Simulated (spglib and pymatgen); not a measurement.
```cif
data_Re8Sm4
_chemical_formula_sum 'Sm4 Re8'
_space_group_name_H-M_alt 'P63/mmc'
_space_group_IT_number 194
_space_group_name_Hall '-P 6c 2c'
_cell_length_a 5.45315
_cell_length_b 5.45315
_cell_length_c 8.92563
_cell_angle_alpha 90.000
_cell_angle_beta 90.000
_cell_angle_gamma 120.000
loop_
_atom_site_label
_atom_site_type_symbol
_atom_site_symmetry_multiplicity
_atom_site_Wyckoff_symbol
_atom_site_fract_x
_atom_site_fract_y
_atom_site_fract_z
_atom_site_occupancy
Sm1 Sm 4 f 0.33333 0.66667 0.06228 1
Re1 Re 2 a 0.00000 0.00000 0.00000 1
Re2 Re 6 h 0.34028 0.17014 0.25000 1
```

Describe the stacking of atomic layers parallel to (110) and the surface mesh of an ideal cut.

Surface mesh 8.926 Å × 9.445 Å, angle 90.0°, area 84.30 Å². The stacking repeats (up to a lateral shift) every 2.727 Å. Layers (atoms within 0.1 Å grouped), per mesh:

```
layer  height (Å)    atoms  gap to next (Å)
-----  ----------  -------  ---------------
1            0.00  Re4 Sm4             1.36
2            1.36      Re4             1.36
```

Coordinates from mp-1102035 of the Materials Project (computed, not measured). (spglib and pymatgen; tolerance 0.01 Å.)
